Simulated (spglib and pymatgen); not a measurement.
## Zr2Al3Co in R-3m

Space group R-3m, hexagonal axes (No. 166); a = b = 5.2505 Å, c = 12.5889 Å, α = β = 90.00°, γ = 120.00°

| atom | site | symmetry | x | y | z |
|---|---|---|---|---|---|
| Zr | 6c | 3m | 0.0000 | 0.0000 | 0.3731 |
| Al | 9d | .2/m | 0.5000 | 0.5000 | 0.5000 |
| Co | 3a | -3m | 0.0000 | 0.0000 | 0.0000 |

All Al atoms are moved by 0.15 Å along [110], the rest is kept.

Q: Give the symmetry of the changed crystal and its independent sites.

A: Monoclinic, point group 2 (order 2, from 12), Pearson symbol mS12. Geometry alone; nothing is said of energy. Sites in one of the equivalent settings:

Space group C2 (No. 5); a = 8.923 Å, b = 5.250 Å, c = 5.177 Å, α = γ = 90.00°, β = 124.30°

| atom | site | symmetry | x | y | z |
|---|---|---|---|---|---|
| Zr | 4c | 1 | 0.1269 | 0.5000 | 0.3731 |
| Al | 2b | 2 | 0.5000 | 0.4714 | 0.5000 |
| Al | 4c | 1 | 0.2500 | 0.2214 | 0.0000 |
| Co | 2a | 2 | 0.0000 | 0.0000 | 0.0000 |

Coordinates from mp-1215510 of the Materials Project (computed, not measured). (spglib and pymatgen; tolerance 0.01 Å.)
